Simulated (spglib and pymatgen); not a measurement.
CeSnPd in P-62m

Space group P-62m (No. 189); a = b = 7.5637 Å, c = 4.1527 Å, α = β = 90.00°, γ = 120.00°

```tsv
atom	site	symmetry	x	y	z
Ce	3f	m2m	0.0000	0.5865	0.0000
Sn	3g	m2m	0.7492	0.7492	0.5000
Pd	2d	-6..	0.3333	0.6667	0.5000
Pd	1a	-62m	0.0000	0.0000	0.0000
```

What layers does a cut along (101) meet, and what is the surface unit cell?

Surface mesh 7.564 Å × 8.629 Å, angle 116.0°, area 58.66 Å². The stacking repeats (up to a lateral shift) every 3.507 Å. Layers (atoms within 0.1 Å grouped), per mesh:

| layer | height (Å) | atoms | gap to next (Å) |
|---|---|---|---|
| 1 | 0.00 | Pd | 0.29 |
| 2 | 0.29 | Sn | 0.58 |
| 3 | 0.87 | Ce | 0.30 |
| 4 | 1.17 | Sn | 0.30 |
| 5 | 1.47 | Ce | 0.58 |
| 6 | 2.05 | Sn | 0.29 |
| 7 | 2.34 | Pd | 0.58 |
| 8 | 2.92 | Ce Pd | 0.58 |

Structure: Materials Project mp-19766, relaxed with DFT. (spglib and pymatgen; tolerance 0.01 Å.)
